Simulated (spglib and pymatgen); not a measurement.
The cell below is in an arbitrary setting: basis, origin, orientation and order of atoms are not standard.

```xyz
24
Lattice="-10.2871 -5.5104 14.0516 -10.2491 -0.2459 14.1704 -3.6763 2.7192 -2.6118" Properties=species:S:1:pos:R:3 pbc="T T T"
Rh   -10.7355    -4.1626    13.6159
Rh   -12.5754    -2.8017    12.3088
Rh   -10.7165    -1.5278    13.6754
Rh   -14.5795    -4.1962    16.3347
Rh   -20.3111    -2.9873    23.0040
Rh   -12.6480    -2.8620    15.0051
Rh   -22.7983    -2.9885    23.8521
Rh   -10.0857    -2.8005    11.4625
Rh   -18.4711    -4.3482    24.3112
Rh   -15.2103    -2.9235    18.5477
Rh   -14.5605    -1.5614    16.3942
Rh    -8.6612    -0.0176     4.3943
Rh    -6.8249    -1.3758     5.6989
Rh    -8.2030    -1.4675    10.2003
Rh   -16.3968    -0.2032    15.0896
Rh    -6.1739    -0.0164     3.5463
Rh   -17.7726    -2.9850    22.0903
Rh   -17.0930    -4.2565    19.8099
Sm   -13.4300    -0.1905    13.5785
Sm    -9.1670    -0.0882     7.6845
Sm   -15.5422    -2.8144    13.8199
Sm   -19.8053    -2.9167    19.7139
Sm   -17.6738    -2.8655    16.7669
Sm   -11.2985    -0.1393    10.6315
```

Reduce this cell to its standard setting and name the space group.

Hexagonal, point group 6/mmm, Pearson symbol hP24; the primitive cell holds 24 atoms. Sites, in one of the equivalent choices of origin:

Space group P6₃/mmc (No. 194); a = 5.266 Å, b = 5.266 Å, c = 17.490 Å, α = 90.00°, β = 90.00°, γ = 120.00°

| atom | site | symmetry | x | y | z |
|---|---|---|---|---|---|
| Sm | 4f | 3m. | 0.6667 | 0.3333 | 0.0420 |
| Sm | 2d | -6m2 | 0.6667 | 0.3333 | 0.2500 |
| Rh | 12k | .m. | 0.1668 | 0.3337 | 0.1274 |
| Rh | 2c | -6m2 | 0.3333 | 0.6667 | 0.2500 |
| Rh | 2b | -6m2 | 0.0000 | 0.0000 | 0.2500 |
| Rh | 2a | -3m. | 0.0000 | 0.0000 | 0.0000 |

Structure: Materials Project mp-1191108, relaxed with DFT. (spglib and pymatgen; tolerance 0.01 Å.)
